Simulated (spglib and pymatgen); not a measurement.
LiNdTi2O6: one structure

LiNdTi$_{2}$O$_{6}$: monoclinic, a = 5.4446 Å, b = 7.7162 Å, c = 5.5154 Å, α = 90.00°, β = 90.87°, γ = 90.00°.

Question: Compute d for (-1 1 1) and (1 1 -2) and their interplanar angle.

Answer: d(-1 1 1) = 3.483 Å, d(1 1 -2) = 2.357 Å, angle between normals 131.8°; both lie in the zone [-3 -1 -2].

Question: Compute d for (321) and (-1 0 2) and their interplanar angle.

Answer: d(321) = 1.568 Å, d(-1 0 2) = 2.475 Å, angle between normals 97.3°; both lie in the zone [4 -7 2].

Question: Compute d for (3 -1 1) and (101) and their interplanar angle.

Answer: d(3 -1 1) = 1.675 Å, d(101) = 3.845 Å, angle between normals 28.7°; both lie in the zone [-1 -2 1].

The structure is the DFT-relaxed one (GGA, GGA+U or r2SCAN) of Materials Project entry mp-1105323. Analysis: spglib and pymatgen, 0.01 Å.
